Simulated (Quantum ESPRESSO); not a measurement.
Quantum ESPRESSO run on NaF (I4mm, 2 atoms in the cell): self-consistent single point.

Method: PBE, PseudoDojo standard norm-conserving (PBE) pseudopotentials (plane waves; Quantum ESPRESSO).

```xyz
2
Lattice="1.6419 -1.6419 2.3219 1.6419 1.6419 2.3219 -1.6419 -1.6419 2.3219" Properties=species:S:1:pos:R:3 pbc="T T T"
Na     0.0354    -0.0354     0.0000
F      0.0000    -3.2837     2.3219
```

Reference input (self-consistent single point, DFT, PBE, plane waves, PseudoDojo standard norm-conserving (PBE) pseudopotentials): ecutwfc = 90 Ry; occupations = smearing; smearing = fermi-dirac; degauss = 0.000734986 Ry; potentials = {Na: Na.upf, F: F.upf}; K_POINTS = automatic 8 8 8 0 0 0; conv_thr = 1e-10 Ry; mixing_beta = 0.4. This run's input differs from it in these lines:

```diff
@@ -18,2 +18,3 @@
    degauss = 0.000734986,
+   nbnd = 8,
 /
```

Output, abridged:

```
     Self-consistent Calculation

     iteration #  1     ecut=    90.00 Ry     beta= 0.40

 %%%%%%%%%%%%%%%%%%%%%%%%%%%%%%%%%%%%%%%%%%%%%%%%%%%%%%%%%%%%%%%%%%%%%%%%%%%%%%
     Error in routine efermig (1):
     internal error, cannot bracket Ef
 %%%%%%%%%%%%%%%%%%%%%%%%%%%%%%%%%%%%%%%%%%%%%%%%%%%%%%%%%%%%%%%%%%%%%%%%%%%%%%

     stopping ...
```

The program stopped with an error at about iteration 1. 

The starting cell has typed, rounded lattice constants, without a prior relaxation at this level. Its lattice was rescaled by up to half a per cent. One atom was moved a little off its site on purpose.
